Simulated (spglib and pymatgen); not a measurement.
**Si(CN2)2: a form to analyse**

Si(CN₂)₂: cubic, a = 6.6844 Å, b = 6.6844 Å, c = 6.6844 Å, α = 90.00°, β = 90.00°, γ = 90.00°.

Give the spacings of the planes (223) and (-2 3 0) and the angle between them.

d(223) = 1.621 Å, d(-2 3 0) = 1.854 Å, angle between normals 82.3°; both lie in the zone [-9 -6 10].

Compute d for (301) and (-1 3 0) and their interplanar angle.

d(301) = 2.114 Å, d(-1 3 0) = 2.114 Å, angle between normals 107.5°; both lie in the zone [-3 -1 9].

Compute d for (3 1 -2) and (1 2 -2) and their interplanar angle.

d(3 1 -2) = 1.786 Å, d(1 2 -2) = 2.228 Å, angle between normals 36.7°; both lie in the zone [245].

Coordinates from mp-30160 of the Materials Project (computed, not measured). Analysis: spglib and pymatgen, 0.01 Å.
